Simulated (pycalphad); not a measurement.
Phase fractions of Mg-16.94Al-2.028Li (wt.%)

All values are pycalphad results on the COST 507 light-alloy database (1999) (1 atm), not direct measurements. These are 1990s assessments: newer ones move some temperatures and phases. Phase fractions are per mole of atoms.

```json
[
 {"T (°C)": "567", "LIQUID": "1.000", "HCP_A3": "-", "ALLI": "-", "ALMG_GAMMA": "-"},
 {"T (°C)": "487", "LIQUID": "0.522", "HCP_A3": "0.478", "ALLI": "-", "ALMG_GAMMA": "-"},
 {"T (°C)": "407", "LIQUID": "0.208", "HCP_A3": "0.792", "ALLI": "-", "ALMG_GAMMA": "-"},
 {"T (°C)": "327", "LIQUID": "-", "HCP_A3": "0.848", "ALLI": "0.085", "ALMG_GAMMA": "0.067"},
 {"T (°C)": "247", "LIQUID": "-", "HCP_A3": "0.753", "ALLI": "0.122", "ALMG_GAMMA": "0.125"},
 {"T (°C)": "167", "LIQUID": "-", "HCP_A3": "0.710", "ALLI": "0.136", "ALMG_GAMMA": "0.154"},
 {"T (°C)": "87", "LIQUID": "-", "HCP_A3": "0.688", "ALLI": "0.139", "ALMG_GAMMA": "0.173"}
]
```

Database names, with the compositions (at.%) that they take in these runs: ALLI: Al 50 Li 48 Mg 0; ALMG_GAMMA: Mg 59 Al 41. HCP_A3 is hcp.
